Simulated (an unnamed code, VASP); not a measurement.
# Sn24O47 (V_O hop (2.9 A)) in two plane-wave programs, part 2 of 2

One calculation is typed for both programs; each brings its own data sets. How far apart do they land? The cell is taken from a series of runs on this material, whose earlier steps may have relaxed, scaled, displaced or heated it; both programs get it as it stands.

VASP 6.6.1 and the unnamed code.

So far. Step 2 (VASP: single point, r2SCAN): The run ends at a pressure of -4.64 GPa, with forces up to 0.087 eV/Å.

### Step 3. The unnamed code: single point, r2SCAN

Level of this step: the unnamed code beside VASP: Kohn-Sham DFT, plane waves, r2SCAN (unnamed code).

The unnamed code runs on its default PAW (the set named soft_2) files.

The same cell, functional and mesh now go to the unnamed code.

Contents of input.yaml:

```yaml
crystal:
  lattice:
    - [9.53680188, 0.0, 0.0]
    - [0.0, 9.53680188, 0.0]
    - [0.0, 0.0, 9.63728464]
  atoms:
    - { symbol: Sn, position: [0.23693502, 0.23653396, 0.15185647] }
    - { symbol: Sn, position: [-0.00391817, -0.00431468, -0.00254553] }
    - { symbol: O, position: [0.104168, 0.40310195, 0.16897346] }
    - { symbol: O, position: [0.40345882, 0.10371597, 0.16897865] }
    - { symbol: O, position: [0.14834613, 0.14800293, -0.0105592] }
    - { symbol: O, position: [0.3446799, 0.34422988, 0.00216528] }
    - { symbol: Sn, position: [0.23704421, 0.236647, 0.51401138] }
    - { symbol: Sn, position: [0.00045503, 4.5e-05, 0.33293842] }
    - { symbol: O, position: [0.10422498, 0.40315943, 0.49699955] }
    - { symbol: O, position: [0.40351372, 0.10377933, 0.49698871] }
    - { symbol: O, position: [0.16243888, 0.16207029, 0.33296333] }
    - { symbol: O, position: [0.39737554, 0.58765326, 0.49385283] }
    - { symbol: Sn, position: [0.25227002, 0.2518737, 0.83295166] }
    - { symbol: Sn, position: [-0.00387251, -0.00427932, 0.66843156] }
    - { symbol: O, position: [0.09762074, 0.40327787, 0.83297258] }
    - { symbol: O, position: [0.40362219, 0.0971675, 0.83297414] }
    - { symbol: O, position: [0.14839941, 0.14804949, 0.67635566] }
    - { symbol: O, position: [0.34472316, 0.34427175, 0.66377103] }
    - { symbol: Sn, position: [0.24928894, 0.75022768, 0.16682786] }
    - { symbol: Sn, position: [0.00068871, 0.50087852, -0.00076271] }
    - { symbol: O, position: [0.10102115, 0.90920454, 0.16637223] }
    - { symbol: O, position: [0.39704888, 0.58730248, 0.1722399] }
    - { symbol: O, position: [0.15432355, 0.65304914, 0.00040906] }
    - { symbol: O, position: [0.34895474, 0.84578993, 0.00131843] }
    - { symbol: Sn, position: [0.24930355, 0.75028369, 0.49916167] }
    - { symbol: Sn, position: [-0.00024369, 0.5008589, 0.33298665] }
    - { symbol: O, position: [0.10100002, 0.90920084, 0.49952444] }
    - { symbol: O, position: [0.15031646, 0.65601686, 0.33300364] }
    - { symbol: O, position: [0.34958671, 0.84519634, 0.3329782] }
    - { symbol: Sn, position: [0.25120615, 0.7502248, 0.83298086] }
    - { symbol: Sn, position: [0.00070262, 0.50094632, 0.66673036] }
    - { symbol: O, position: [0.0949011, 0.89912132, 0.83295609] }
    - { symbol: O, position: [0.4017634, 0.59367012, 0.83303413] }
    - { symbol: O, position: [0.15437646, 0.65304667, 0.6655344] }
    - { symbol: O, position: [0.34887403, 0.8459608, 0.66468877] }
    - { symbol: Sn, position: [0.75063187, 0.24889156, 0.16682812] }
    - { symbol: Sn, position: [0.50128403, 0.00028819, -0.00076319] }
    - { symbol: O, position: [0.58775304, 0.39671121, 0.17224167] }
    - { symbol: O, position: [0.90954928, 0.10056346, 0.16637827] }
    - { symbol: O, position: [0.65340502, 0.1539706, 0.00041006] }
    - { symbol: O, position: [0.84623781, 0.34850318, 0.00131569] }
    - { symbol: Sn, position: [0.75068876, 0.24890356, 0.49916133] }
    - { symbol: Sn, position: [0.50126668, -0.00064877, 0.33298679] }
    - { symbol: O, position: [0.5881199, 0.39704125, 0.49385355] }
    - { symbol: O, position: [0.90954898, 0.10053513, 0.49952194] }
    - { symbol: O, position: [0.65634921, 0.14998209, 0.33300169] }
    - { symbol: O, position: [0.84566263, 0.3491183, 0.33297652] }
    - { symbol: Sn, position: [0.75062371, 0.25080648, 0.83298155] }
    - { symbol: Sn, position: [0.50134409, 0.00030891, 0.66672911] }
    - { symbol: O, position: [0.59410623, 0.40141166, 0.83303228] }
    - { symbol: O, position: [0.89946561, 0.09444649, 0.83295242] }
    - { symbol: O, position: [0.65339136, 0.15403146, 0.6655349] }
    - { symbol: O, position: [0.84641002, 0.34842038, 0.6646932] }
    - { symbol: Sn, position: [0.75457688, 0.75416714, 0.16436983] }
    - { symbol: Sn, position: [0.49823525, 0.49783397, 0.00080181] }
    - { symbol: O, position: [0.59711468, 0.90447353, 0.16598717] }
    - { symbol: O, position: [0.90482958, 0.59665457, 0.16598841] }
    - { symbol: O, position: [0.65105458, 0.65069877, 0.0040924] }
    - { symbol: O, position: [0.84523214, 0.84477738, -0.00300269] }
    - { symbol: Sn, position: [0.75458656, 0.75417798, 0.50160782] }
    - { symbol: Sn, position: [0.51681612, 0.51643594, 0.33305046] }
    - { symbol: O, position: [0.59709643, 0.90441137, 0.49997614] }
    - { symbol: O, position: [0.9047644, 0.59663992, 0.49997377] }
    - { symbol: O, position: [0.66183181, 0.66148127, 0.33297624] }
    - { symbol: O, position: [0.84948223, 0.84901271, 0.33296693] }
    - { symbol: Sn, position: [0.74459667, 0.74419476, 0.83299999] }
    - { symbol: Sn, position: [0.49830964, 0.49790757, 0.66528219] }
    - { symbol: O, position: [0.59640204, 0.90138525, 0.83299784] }
    - { symbol: O, position: [0.90173957, 0.59595119, 0.83300056] }
    - { symbol: O, position: [0.65110164, 0.65075593, 0.66196268] }
    - { symbol: O, position: [0.84526608, 0.84480018, 0.66898298] }
total_charge: 2
basis:
  ecutwfc: 500
  xc_grid: 2
hamiltonian:
  xc: r2scan
kpoints:
  mp_grid: { grid: [1, 1, 1], shift: [0.25, 0.25, 0.25] }
scf:
  occupations: { method: fixed }
  max_iter: 150
output:
  forces: true
  eigenvalues: true
checkpoint:
  write: "../qp2.end.r2scan.run"
  compress: false
  write_wavefunctions: false
  write_every: 100000
```

On the command line:

```sh
$ dft run input.yaml --threads 4 --pin off --max-ram 14131MiB --backend cpu --events-out ev --progress --plain --runs-dir out
```

Numbers of over 12 decimals in the logs are rounded to 6 here.

The program printed:

```text
Engine: dft, aarch64-unknown-linux-gnu
Pseudopotentials: kind: paw
Pseudopotential: Sn, paw, valence charge 14, recommended cutoff 500 eV (meta_gga), Sn.paw
Pseudopotential: O, paw, valence charge 6, recommended cutoff 500 eV (meta_gga), O.paw
Functional definition: r2SCAN
  parameter k0 = 0.174
  parameter k1 = 0.065
  parameter a1 = 4.9479
  exchange = r2scan_x(k0 = k0, k1 = k1, a1 = a1)
  correlation = r2scan_c
Crystal: 71 atoms, lattice volume = 876.517 Å³
Basis set: ecut = 500 eV, 22271 PW (Γ), exchange–correlation on 144×144×144 points (8 copies of the dense FFT grid, shifted against one another)
Bands: 379, of which v1, the nominal top of the filled ones, is band 308 counted from 1 (307 counted from 0)
Symmetry: 1 space group operations
Space group: P1 (ITA 1), of the structure as read, at distance tolerance 9.6e-5 Å
k-points: 1
Non-local potential: Sn, projectors of the file, l = 0: 2, l = 1: 2, l = 2: 2, l = 3: 2
Non-local potential: O, projectors of the file, l = 0: 2, l = 1: 2, l = 2: 1
PAW form: soft (Blöchl's): semilocal exchange-correlation on the pseudo side does not see the compensation charge
PAW frozen core: Sn, regenerated for the run's functional (the file was generated under x = pbe(κ = 0.804, μ = 0.219515), c = pbe(β = 0.066725))
PAW frozen core: O, regenerated for the run's functional (the file was generated under x = pbe(κ = 0.804, μ = 0.219515), c = pbe(β = 0.066725))
PAW one-centre angular grid: Sn, 590 points (default); XC on 249 of its mesh's 2787 points in the sphere
PAW one-centre angular grid: O, 302 points (default); XC on 160 Gauss nodes
Initial density: superposition of atomic densities (neutral atoms scaled as one to the charged cell's electrons: chi_scale 0, normalization atom), corrected by the library's trained network
Initial wavefunctions: pseudopotential atomic-orbital guess
Functional: x = r2scan, c = r2scan; τ floored in thin density (d = 2e-4 eV/Å³)
SCF iter   1: F=—  HF=-171678.801558 eV  |F-HF|=—  |Δ(HF+E_count)|=         —  Δρ=1.60e-2  dr2=1.76e0  dr2_τ=3.13e0  ethr=1.77e-3  ⟨swp⟩=4.0  Hψ=1377  notcnv=0  defer=69
preconditioner: auto → Resta (q_TF=auto, 2.573 Å⁻¹)  ε∞=3.3  [insulator: Δε(μ)=2.593 eV  Ē_g=20.696 eV  n_scr=250 (ndim 8)  ℏωp=31.1 eV  f_vac=0.032  ε∞_Penn≈3.3]
SCF iter   2: F=—  HF=-171679.543150 eV  |F-HF|=—  |Δ(HF+E_count)|=   7.42e-1  Δρ=7.71e-3  dr2=3.19e-1  dr2_τ=2.15e-2  ethr=2.85e-4  ⟨swp⟩=3.0  Hψ=746  notcnv=0  defer=69
SCF iter   3: F=—  HF=-171679.501035 eV  |F-HF|=—  |Δ(HF+E_count)|=   4.21e-2  Δρ=1.66e-3  dr2=2.38e-2  dr2_τ=2.51e-3  ethr=5.18e-5  ⟨swp⟩=3.0  Hψ=593  notcnv=0  defer=47
automatic band count: iteration 3 solves 357 bands in place of 379: the levels show a gap, and the empty bands left out lie too high to hold charge; the band table lists the bands solved (type scf.n_extra_bands for more)
SCF iter   4: F=—  HF=-171679.499624 eV  |F-HF|=—  |Δ(HF+E_count)|=   1.41e-3  Δρ=5.53e-4  dr2=2.55e-3  dr2_τ=2.81e-4  ethr=3.87e-6  ⟨swp⟩=2.0  Hψ=625  notcnv=0  defer=47
SCF iter   5: F=—  HF=-171679.499894 eV  |F-HF|=—  |Δ(HF+E_count)|=   2.70e-4  Δρ=2.76e-4  dr2=6.71e-4  dr2_τ=7.21e-5  ethr=4.14e-7  ⟨swp⟩=2.0  Hψ=625  notcnv=0  defer=46
SCF iter   6: F=—  HF=-171679.499927 eV  |F-HF|=—  |Δ(HF+E_count)|=   3.28e-5  Δρ=1.13e-4  dr2=1.18e-4  dr2_τ=1.27e-5  ethr=1.09e-7  ⟨swp⟩=2.0  Hψ=625  notcnv=0  defer=45
SCF iter   7: F=—  HF=-171679.499930 eV  |F-HF|=—  |Δ(HF+E_count)|=   3.23e-6  Δρ=2.94e-5  dr2=7.28e-6  dr2_τ=8.56e-7  ethr=1.92e-8  ⟨swp⟩=2.0  Hψ=623  notcnv=0  defer=42
SCF iter   8: F=—  HF=-171679.501038 eV  |F-HF|=—  |Δ(HF+E_count)|=   1.11e-3  Δρ=1.68e-5  dr2=2.04e-6  dr2_τ=2.77e-7  ethr=1.18e-9  ⟨swp⟩=2.0  Hψ=663  notcnv=0  defer=42
SCF iter   9: F=-171679.501038 eV  HF=-171679.501038 eV  |F-HF|=2.67e-8  |Δ(HF+E_count)|=   2.97e-9  Δρ=3.02e-6  dr2=5.96e-8  dr2_τ=7.44e-9  ethr=1.62e-11  ⟨swp⟩=13.0  Hψ=1903  notcnv=0
SCF 1 converged in 9 iterations: F = -171679.501038 eV  dr2 = 5.96e-8
  greatest PAW one-centre occupation: 0.996 electrons in one spin orbital (limit 2), on the Sn atom at site 12 (counted from 0), in its partial waves of l = 2
SCF converged after 9 iterations
Free energy (F): -171679.501038 eV
Harris-Foulkes:  -171679.501038 eV  (|F-HF|=2.67e-8)
Internal energy: -171679.501038 eV  (E = F + TS)
E sigma→0 (E₀):  -171679.501038 eV
Fermi energy:    8.521311 eV
--- Per-component energies (eV) ---
  E_band       = -2113.314075
  E_kinetic    = 12807.483316
  E_local      = -35239.385932  (includes V_loc(G=0)·N_el)
  E_nonlocal   = 1525.025857
  E_hartree    = 18311.832763
  E_xc         = -12333.146611
  E_vxc        = -7334.208657  (∫ρ·V_xc dr)
  E_paw        = -107665.130296  (= ΣΔE_a)
  E_vpaw       = -10959.573078  (= ΣTr[D̂ρ^β])
  E_aug_tail   = 0.047455  (compensation charges beyond the density's cutoff)
  E_vtau       = 463.625552  (kinetic-family band-sum trace: ∫τ·v_τ [+ j·A + Jᵃ·Aᵃ] dr)
  E_ewald      = -49102.374043
  E_core_change = 16.146453  (= ΣΔE_core)
  E_smearing   = -0.000000  (= −TS)
  E_closure    = -0.000000  (closes the sum)
  E_deformation_potential = 34.756538  (in the stress; not in F)
  Σ components = -171679.501038   (vs F -171679.501038, Δ=0.00e0)
--- Forces (eV/Å), atoms counted from 1 ---
  atom   1  Sn    -0.00912610    -0.00910223    -0.07929651
  atom   2  Sn     0.00862263     0.00829764    -0.03523453
  atom   3  O      0.02145533    -0.06467465     0.00620895
  atom   4  O     -0.06398174     0.02207376     0.00556368
  atom   5  O      0.01077239     0.01077065     0.04988307
  atom   6  O     -0.00678851    -0.00632994    -0.00944008
  atom   7  Sn    -0.01073541    -0.01062137     0.07969127
  atom   8  Sn    -0.02064578    -0.02073741     0.00172632
  atom   9  O      0.02013151    -0.06363953    -0.00751525
  atom  10  O     -0.06276669     0.02054056    -0.00664686
  atom  11  O      0.03557174     0.03583012     0.00065537
  atom  12  O      0.03208054     0.03043953    -0.02592944
  atom  13  Sn    -0.02680459    -0.02821140    -0.00120783
  atom  14  Sn     0.00841011     0.00853620     0.03562079
  atom  15  O      0.02509647    -0.01869480     0.00039482
  atom  16  O     -0.01775656     0.02533544     0.00046330
  atom  17  O      0.01065736     0.01069728    -0.04500209
  atom  18  O     -0.00468879    -0.00415207     0.00665025
  atom  19  Sn    -0.01780697     0.00141414    -0.01077901
  atom  20  Sn    -0.01066300     0.02606152    -0.01656603
  atom  21  O     -0.00166952    -0.03610129     0.01301801
  atom  22  O      0.03738952     0.03400605     0.02737135
  atom  23  O     -0.02332249    -0.01846369     0.00907732
  atom  24  O      0.01367159     0.02490261     0.00665310
[...]
atom  64  O     -0.07269211    -0.07279643     0.00073198
  atom  65  O      0.04282629     0.04360309    -0.00130662
  atom  66  Sn     0.02683002     0.02680889     0.00069916
  atom  67  Sn    -0.01423433    -0.01355766     0.03217743
  atom  68  O      0.01939211    -0.02567557    -0.00074778
  atom  69  O     -0.02536141     0.01951087    -0.00076535
  atom  70  O     -0.02948361    -0.03036834     0.00346732
  atom  71  O      0.02324120     0.02382544    -0.03360512
  max |Σ_I F_I| component: 1.68e-2 eV/Å
--- Band table (eV) ---
  k-point 0: bands = [... 304 lower, 8.1585, 8.2254, 8.2329, 8.5213, 10.8806, 12.0427, 12.7183, 12.9678, ... 45 higher]
```

It took 39 s on 4 threads of Arm Neoverse V1, shared host; peak memory 2.5 GiB.

In the SCF lines HF is the Harris–Foulkes energy and dr2 the Hartree energy of the density residual, in eV; the loop may stop once dr2 is under the threshold and the program's other checks hold. Hψ counts applications of the Hamiltonian.

### Step 4. Side by side

Known differences besides the potentials themselves: VASP keeps PBE cores, the unnamed code makes them for the functional; fixed occupations in the unnamed code, narrow Gaussian smearing in VASP; the cutoff is 500 eV in the unnamed code and 580 eV in VASP (PREC = Accurate, projectors in real space). Total energies have different zeros and are not compared.

The two programs side by side:

| quantity | unnamed code | VASP | difference |
| --- | --- | --- | --- |
| gap on the k mesh (eV) | 2.359 | 2.345 | +0.014 |

Forces on 10 of the 71 atoms, those with the largest forces and the largest differences (eV/Å; atoms numbered as in POSCAR):

| atom | unnamed code x, y, z | VASP x, y, z |
| --- | --- | --- |
| Sn1 | -0.009, -0.009, -0.079 | 0.012, 0.012, -0.047 |
| Sn3 | -0.011, -0.011, 0.080 | 0.014, 0.015, 0.051 |
| Sn22 | 0.060, 0.059, -0.004 | 0.041, 0.036, -0.005 |
| O27 | 0.011, 0.011, 0.050 | -0.025, -0.027, 0.017 |
| O28 | -0.007, -0.006, -0.009 | 0.035, 0.035, -0.004 |
| O35 | 0.011, 0.011, -0.045 | -0.026, -0.027, -0.016 |
| O62 | -0.029, -0.030, 0.000 | -0.051, -0.053, 0.005 |
| O66 | -0.073, -0.073, 0.001 | -0.061, -0.062, 0.002 |
| O67 | 0.043, 0.044, -0.001 | 0.055, 0.054, 0.001 |
| O70 | -0.029, -0.030, 0.003 | -0.054, -0.055, -0.006 |

The forces differ by 17 meV/Å r.m.s., which is 55.5 % of the r.m.s. force of 0.030 eV/Å (both taken over all components). A gap on the mesh is an upper bound, since the band edges may lie between its points. The cell carries a charge of +2 e against a uniform background, so its pressure also hangs on how the neutralising background is counted, and in a defect's cell a gap may be the spacing between its levels.

### Step 5. Outcome

| Property | Result |
| --- | --- |
| r.m.s. force difference (single point, r2SCAN) | 17 meV/Å |

In words: The r.m.s. force difference is 17 meV/Å (single point, r2SCAN), beyond the 12 meV/Å picked in this series as the mark of a large difference. What causes the difference of the single point, r2SCAN pair stays open here. Such differences can come from data sets, numerical settings and the points named under the comparisons, not from the functional's error against experiment.

[Lines on the potential files, build, host, timing and source positions are cut from VASP's logs without a mark.]

[Logs are printed without paths, hosts, clocks, repeated set-up lines and the standing remarks that a program may print on its own settings, such as how far it seeks lower states.]

[Hosts, paths, dates, database ids (printed as entryN), source tags and the programs' standing remarks are cut or masked in the printed files.]

[VASP runs that did not converge can be left out without a line of their own.]
